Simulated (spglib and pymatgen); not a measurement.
Simulated powder pattern, Co Kα, λ = 1.79026 Å (kinematic, ideal powder, no thermal factors, no anomalous dispersion; the 14 strongest lines at most, above 1 %, up to 2θ = 90°):

```tsv
2θ (°)	I/Imax (%)
10.62	64
12.19	100
16.74	25
17.00	13
19.40	17
31.25	6.7
40.98	9.2
47.05	7.7
48.93	7.9
49.23	5.3
52.07	8.5
53.05	7.0
53.87	5.3
54.99	10
```

### Question
To which candidate does the pattern belong?
(A) CsRe3(Se2Br)2, P2₁/c (No. 14), a = 6.6826 Å, b = 19.3472 Å, c = 10.3349 Å, α = γ = 90.00°, β = 115.01°
(B) CsTc3(Se2Br)2, P2₁/c (No. 14), a = 6.6643 Å, b = 19.3568 Å, c = 10.3077 Å, α = γ = 90.00°, β = 115.37°
(C) CsRe3(S2Br)2, P2₁/c (No. 14), a = 6.4709 Å, b = 18.9250 Å, c = 10.1482 Å, α = γ = 90.00°, β = 114.25°

### Answer
A, CsRe3(Se2Br)2, P2₁/c (No. 14), a = 6.6826 Å, b = 19.3472 Å, c = 10.3349 Å, α = γ = 90.00°, β = 115.01°

Other candidates: CsRe3(S2Br)2, DFT-relaxed, Materials Project mp-683890; CsTc3(Se2Br)2, DFT-relaxed, Materials Project mp-1198737.

Structure: Materials Project mp-1202357, relaxed with DFT. Analysis: spglib and pymatgen, 0.01 Å.
